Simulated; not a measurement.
DFT, PBE, plane waves, the program's default PAW files, spin-polarised: SmS, supercell, atoms displaced (from the phase in space group 139, mp-1879), 4 atoms, spin-polarised from a ferromagnetic start (5 μB on Sm). Basis and mesh were picked for this test and aren't claimed converged.

- cell: 11.00, 11.00, 11.00 Å; 159.5, 159.5, 29.2°
- distance to the nearest atom: 2.73 to 2.75 Å
- task: single point
- k mesh: 4×4×6
- hamiltonian.xc: pbe
- kind of files: paw
- scf.occupations.method: fermi_dirac
- scf.occupations.width: 0.05 eV
- output.forces: true
- magnetization.spin_polarized: true
- binding of workers (--pin): off
- k-point pools (--kpoint-pools): 1
- memory maximum (--max-ram): 8GiB
- accuracy: medium (default)
- basis.precision: auto (default)
- basis.xc_grid: 2 (default)
- scf.eigensolver.kind: auto (default)
- scf.convergence.dr2_threshold: 1e-07 (default)
- scf.lower_state_search: light (default)
- k-points after symmetry (for each spin): 52
- bands at the start: 36
- electrons: 44
- plane waves at Γ: 3239
- cutoff (eV): 420
- FFT grid: 27×27×75
- symmetry operations: 1

One run each.

All on 4 threads. The settings tried:
- scf.mixing.algorithm = auto (default), scf.mixing.preconditioner = kerker_dos
- scf.mixing.algorithm = msr1, scf.mixing.preconditioner = auto (default)
- scf.mixing.algorithm = auto (default), scf.mixing.preconditioner = auto (default)
- scf.mixing.algorithm = auto (default), scf.mixing.preconditioner = kerker
- scf.mixing.algorithm = auto (default), scf.mixing.preconditioner = none
- scf.mixing.algorithm = anderson, scf.mixing.preconditioner = auto (default)
- scf.mixing.algorithm = broyden, scf.mixing.preconditioner = auto (default)
- scf.mixing.algorithm = auto (default), scf.mixing.preconditioner = local_kerker

Which settings need the fewest SCF iterations (all cycles of the run, searches included), which the most, and do any fail to converge?

Fewest SCF iterations (all cycles of the run, searches included): scf.mixing.algorithm = auto (default), scf.mixing.preconditioner = local_kerker (49). Most among those that reach the base run's result: scf.mixing.algorithm = auto (default), scf.mixing.preconditioner = kerker_dos (81); scf.mixing.algorithm = auto (default), scf.mixing.preconditioner = none (78). All converged.

```
setting                                                                            SCF iterations (all cycles of the run, searches included)  applications of H to a band        end
---------------------------------------------------------------------------------  ---------------------------------------------------------  ---------------------------  ---------
scf.mixing.algorithm = auto (default), scf.mixing.preconditioner = local_kerker                                                           49                       421816  converged
scf.mixing.algorithm = auto (default), scf.mixing.preconditioner = auto (default)                                                         57                       519664  converged
scf.mixing.algorithm = msr1, scf.mixing.preconditioner = auto (default)                                                                   57                       519664  converged
scf.mixing.algorithm = broyden, scf.mixing.preconditioner = auto (default)                                                                62                       521956  converged
scf.mixing.algorithm = anderson, scf.mixing.preconditioner = auto (default)                                                               67                       555367  converged
scf.mixing.algorithm = auto (default), scf.mixing.preconditioner = kerker                                                                 67                       512053  converged
scf.mixing.algorithm = auto (default), scf.mixing.preconditioner = none                                                                   78                      1331904  converged
scf.mixing.algorithm = auto (default), scf.mixing.preconditioner = kerker_dos                                                             81                      1187928  converged
```

18 planned settings were not run, for want of time.

Keys are those of the program.
